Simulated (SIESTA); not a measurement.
Worked example: self-consistent single point of CsH (Pm-3m, 2 atoms in the cell) in SIESTA.

Level of theory: GGA PBEsol, numerical atomic orbitals TZP, PseudoDojo PBEsol standard norm-conserving potentials (rewritten from UPF to PSML) (SIESTA).

```yaml
crystal:
  lattice:
    - [3.81459, 0.00000, 0.00000]
    - [0.00000, 3.81459, 0.00000]
    - [0.00000, 0.00000, 3.81459]
  atoms:
    - { symbol: Cs, position: [0.00000, 0.00000, 0.00000] }
    - { symbol: H, position: [0.50000, 0.50000, 0.50000] }
```

Reference input (self-consistent single point, DFT, LDA PW92, numerical atomic orbitals TZP, PseudoDojo LDA standard norm-conserving potentials (rewritten from UPF to PSML)): XC.functional = LDA; XC.authors = PW92; potentials = PseudoDojo LDA standard; PAO.BasisSize = TZP; PAO.EnergyShift = 0.01 Ry; MeshCutoff = 350 Ry; kgrid.MonkhorstPack = 7 7 7; OccupationFunction = FD; ElectronicTemperature = 10 K; MaxSCFIterations = 150; SCF.Mixer.Method = Broyden; SCF.Mixer.Weight = 0.1. This run's input differs from it in these lines:

```diff
@@ -1,2 +1,2 @@
-# files in the folder: Cs.psml H.psml (PseudoDojo LDA standard)
+# files in the folder: Cs.psml H.psml (PseudoDojo PBEsol standard)
 SystemName  CsH
@@ -22,4 +22,4 @@
 
-XC.functional                LDA
-XC.authors                   PW92
+XC.functional                GGA
+XC.authors                   PBEsol
 PAO.BasisSize                TZP
```

Output, abridged:

```
        iscf     Eharris(eV)        E_KS(eV)     FreeEng(eV)     dDmax    Ef(eV) dHmax(eV)
   scf:    1     -646.355488     -650.027301     -650.027301  0.821796 -6.150229  5.563378
   scf:    2     -650.517857     -650.277073     -650.277073  0.064253 -2.562928  4.611643
   scf:    3     -651.204404     -650.856144     -650.856144  0.428854 -4.139377  0.220930
   scf:    4     -650.856334     -650.856255     -650.856255  0.008589 -4.141739  0.223276
   scf:    5     -650.858439     -650.857458     -650.857458  0.020354 -4.309885  0.010231
   [... 8 lines left out ...]
   scf:   14     -650.857468     -650.857468     -650.857468  0.000218 -4.314184  0.000643
   scf:   15     -650.857468     -650.857468     -650.857468  0.000155 -4.314070  0.000521
   scf:   16     -650.857468     -650.857468     -650.857468  0.000111 -4.313994  0.000427
   scf:   17     -650.857468     -650.857468     -650.857468  0.000076 -4.313944  0.000364
SCF Convergence by DM+H criterion
max |DM_out - DM_in|         :     0.0000757867
max |H_out - H_in|      (eV) :     0.0003644796
SCF cycle converged after 17 iterations

Using DM_out to compute the final energy and forces

siesta: E_KS(eV) =             -650.8575

siesta: E_KS - E_eggbox =      -650.8575

siesta: Atomic forces (eV/Ang):
     1    0.000000    0.000000    0.000000
     2    0.000000   -0.000000   -0.000000
   Tot    0.000000    0.000000    0.000000
   Max    0.000000
   Res    0.000000    sqrt( Sum f_i^2 / 3N )
   Max    0.000000    constrained

Stress tensor Voigt[x,y,z,yz,xz,xy] (kbar):        5.29        5.29        5.29       -0.00       -0.00        0.00
(Free)E + p*V (eV/cell)     -651.0406
Target enthalpy (eV/cell)     -650.8575

siesta: Program's energy decomposition (eV):
siesta: FreeEng =      -650.857468

   [... lines left out ...]
siesta:     0.003300    0.000000   -0.000000
siesta:     0.000000    0.003300   -0.000000
siesta:    -0.000000   -0.000000    0.003300

siesta: Cell volume =         55.506556 Ang**3

siesta: Pressure (static):
siesta:                Solid            Molecule  Units
siesta:          -0.00003594         -0.00003594  Ry/Bohr**3
siesta:          -0.00329957         -0.00329957  eV/Ang**3
siesta:          -5.28649255         -5.28649255  kBar
```

The run converged in 17 iterations. Against the reference run the pressure goes from -1.71 to -0.53 GPa and the gap on the mesh goes from 2.849 to 3.033 eV.

The starting cell comes from a database of computed structures (which also holds hypothetical and non-ambient phases and stackings), without a prior relaxation at this level. Its lattice was rescaled by a random factor within 2.5 % of one. Values carry the incompleteness of an atom-centred basis. The basis of the alkali or alkaline-earth atoms may lack their empty d shell, which can raise the gap.
